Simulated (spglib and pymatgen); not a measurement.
```yaml
crystal:
  lattice:
    - [6.38543, 0.00000, 0.00000]
    - [-3.19272, 5.52994, 0.00000]
    - [0.00000, 0.00000, 3.82172]
  atoms:
    - { symbol: Hf, position: [0.41670, 0.41670, 0.50000] }
    - { symbol: Hf, position: [0.00000, 0.58330, 0.50000] }
    - { symbol: Hf, position: [0.58330, 0.00000, 0.50000] }
    - { symbol: P, position: [0.66667, 0.33333, 0.00000] }
    - { symbol: P, position: [0.33333, 0.66667, 0.00000] }
    - { symbol: P, position: [0.00000, 0.00000, 0.50000] }
    - { symbol: Os, position: [0.75120, 0.75120, 0.00000] }
    - { symbol: Os, position: [0.00000, 0.24880, 0.00000] }
    - { symbol: Os, position: [0.24880, 0.00000, 0.00000] }
```

Question: Give the reciprocal lattice vectors (with 2π) and the volume of the Brillouin zone.

Answer: rows in 1/Å:
```
0.9840  0.5681  0.0000
0.0000  1.1362  0.0000
0.0000  0.0000  1.6441
```

Zone volume 1.838 Å⁻³.

Question: Reduce the Γ-centred 12×12×12 Monkhorst–Pack mesh by symmetry and time reversal: how many points are left?

Answer: 133 of 1728.

The structure is the DFT-relaxed one (GGA, GGA+U or r2SCAN) of Materials Project entry mp-1080463. Worked out with spglib and pymatgen to 0.01 Å.
